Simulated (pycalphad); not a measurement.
## Effect of Al content in Mn-Al

All values are pycalphad results on the COST 507 light-alloy database (1999) (1 atm), not direct measurements. The data set is of 1999 and partly superseded. Amounts are mole fractions of atoms. Kinetics are ignored, which matters at the lower temperatures.

```
alloy             liquidus (K)  first solid  solidus (K)              phases at 810 K
----------------  ------------  -----------  -----------  ---------------------------
Mn-0.7Al (at.%)              …       BCC_A2            …                CBCC_A12 1.00
Mn-2.1Al (at.%)           1535       BCC_A2         1531                CBCC_A12 1.00
Mn-2.8Al (at.%)           1540       BCC_A2         1534                CBCC_A12 1.00
Mn-4.2Al (at.%)           1548       BCC_A2         1542                CBCC_A12 1.00
Mn-5.6Al (at.%)           1555       BCC_A2         1549  CUB_A13 0.51, CBCC_A12 0.49
Mn-11.2Al (at.%)          1575       BCC_A2         1572                 CUB_A13 1.00
```

### Question
What belongs in the gaps?

### Answer

- Mn-0.7Al (at.%), liquidus (K): 1525
- Mn-0.7Al (at.%), solidus (K): 1523

BCC_A2 is bcc; CBCC_A12 is α-Mn; CUB_A13 is β-Mn.
